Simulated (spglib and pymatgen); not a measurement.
**HoAgSe2: a form to analyse**

HoAgSe$_{2}$: tetragonal, a = 5.6078 Å, b = 5.6078 Å, c = 12.3060 Å, α = 90.00°, β = 90.00°, γ = 90.00°.

Compute d for (-1 1 3) and (1 1 -2) and their interplanar angle.

d(-1 1 3) = 2.851 Å, d(1 1 -2) = 3.333 Å, angle between normals 112.1°; both lie in the zone [-5 1 -2].

Compute d for (032) and (221) and their interplanar angle.

d(032) = 1.789 Å, d(221) = 1.957 Å, angle between normals 44.4°; both lie in the zone [-1 4 -6].

Compute d for (312) and (2 0 -1) and their interplanar angle.

d(312) = 1.704 Å, d(2 0 -1) = 2.734 Å, angle between normals 34.2°; both lie in the zone [-1 7 -2].

Coordinates from mp-1079429 of the Materials Project (computed, not measured). Worked out with spglib and pymatgen to 0.01 Å.
